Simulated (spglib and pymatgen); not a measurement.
K$_{2}$LiVS$_{4}$: a form to analyse

This cell was written in a non-standard basis with a shifted origin.

```cif
data_K8Li4S16V4
_chemical_formula_sum 'K8 Li4 S16 V4'
_space_group_name_H-M_alt 'P 1'
_space_group_IT_number 1
_cell_length_a 20.11721
_cell_length_b 6.83928
_cell_length_c 10.70016
_cell_angle_alpha 141.468
_cell_angle_beta 85.620
_cell_angle_gamma 108.881
loop_
_space_group_symop_operation_xyz
  'x, y, z'
loop_
_atom_site_label
_atom_site_type_symbol
_atom_site_fract_x
_atom_site_fract_y
_atom_site_fract_z
_atom_site_occupancy
K1 K 0.91070 0.77829 0.47058 1
K2 K 0.41070 0.67549 0.91918 1
K3 K 0.98540 0.90649 0.15038 1
K4 K 0.23320 0.00949 0.21788 1
K5 K 0.05620 0.96849 0.82588 1
K6 K 0.55620 0.06729 0.37528 1
K7 K 0.48540 0.84609 0.62018 1
K8 K 0.73320 0.73429 0.08028 1
Li1 Li 0.26740 0.92329 0.82018 1
Li2 Li 0.76740 0.95729 0.83718 1
Li3 Li 0.19930 0.78789 0.46148 1
Li4 Li 0.69930 0.82029 0.47768 1
S1 S 0.23980 0.42629 0.73108 1
S2 S 0.72630 0.31649 0.56738 1
S3 S 0.83060 0.27329 0.78608 1
S4 S 0.39310 0.35809 0.12818 1
S5 S 0.07010 0.48029 0.83498 1
S6 S 0.63720 0.88389 0.71948 1
S7 S 0.89310 0.02529 0.96178 1
S8 S 0.33060 0.86009 0.57948 1
S9 S 0.89630 0.26389 0.46368 1
S10 S 0.07330 0.71789 0.33638 1
S11 S 0.39630 0.13229 0.39788 1
S12 S 0.22630 0.39969 0.10898 1
S13 S 0.57010 0.61109 0.90038 1
S14 S 0.57330 0.38629 0.17058 1
S15 S 0.73980 0.34389 0.18988 1
S16 S 0.13720 0.47589 0.51548 1
V1 V 0.12820 0.27189 0.60388 1
V2 V 0.62820 0.05189 0.99388 1
V3 V 0.33810 0.69169 0.30458 1
V4 V 0.83810 0.47169 0.69458 1
```

Q: Reduce this cell to its standard setting and name the space group.

A: Monoclinic, point group m, Pearson symbol mS64; the primitive cell holds 32 atoms. Sites, in one of the equivalent choices of origin:

Space group Cc (No. 9); a = 10.700 Å, b = 8.521 Å, c = 18.223 Å, α = γ = 90.00°, β = 94.84°

```tsv
atom	site	symmetry	x	y	z
K	4a	1	0.3683	0.4743	0.0725
K	4a	1	0.0000	0.3188	0.2500
K	4a	1	0.4840	0.0151	0.4978
K	4a	1	0.1285	0.0247	0.9270
Li	4a	1	0.1454	0.7415	0.2158
Li	4a	1	0.3544	0.2419	0.2839
V	4a	1	0.2548	0.5550	0.3550
V	4a	1	0.2456	0.0550	0.1451
S	4a	1	0.3048	0.5206	0.2434
S	4a	1	0.2643	0.3329	0.4099
S	4a	1	0.1186	0.2171	0.0869
S	4a	1	0.0644	0.6480	0.3460
S	4a	1	0.4363	0.1467	0.1526
S	4a	1	0.3817	0.7173	0.4131
S	4a	1	0.2360	0.1668	0.5901
S	4a	1	0.1960	0.0208	0.2569
```

The structure is the DFT-relaxed one (GGA, GGA+U or r2SCAN) of Materials Project entry mp-767165. (spglib and pymatgen; tolerance 0.01 Å.)
